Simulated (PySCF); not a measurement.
# Exercise with solution: oscillator strength and radiative lifetime

Mo(NH)(F)2(Cl)2 (Cl2F2HMoN), SMILES [F][Mo]([F])([Cl])(=[NH])[Cl], multiplicity 1.

The structure is a stationary point at PBE-D3(BJ)/def2-SVP. The multiplicity is an assumed one; no other spin state was optimised. The structure was generated by enumeration; whether it is a known compound was not checked. The def2 effective core potentials stand for the cores of Mo; spin–orbit coupling is left out.

TDA-CAM-B3LYP/def2-SVPD (PySCF) puts the first singlet state with f over 0.02 at 3.59 eV (vertical), with the transition dipole (0.000, 0.614, 0.000) in atomic units.

Question: Find the oscillator strength, the wavelength and the radiative lifetime that this transition would have in vacuum if emission retraced absorption.

Answer: 
|μ|² = 0.3770 au, so |μ| = 1.56 D. ΔE = 3.59/27.211 = 0.1319 hartree. f = (2/3) ΔE |μ|² = 0.033 (the program prints 0.033).
λ = 1239.84/3.59 = 345 nm; ν = 28955 cm⁻¹.
Einstein's coefficient A = 0.6670 ν² f s⁻¹ (ν in cm⁻¹) = 1.9e7 s⁻¹, so τ = 1/A = 54 ns. This state is S3; the lower singlets have f = 0.000, 0.000. The figure is the radiative limit of this one transition; relaxation, internal conversion, crossing to triplets and a medium change what is measured.
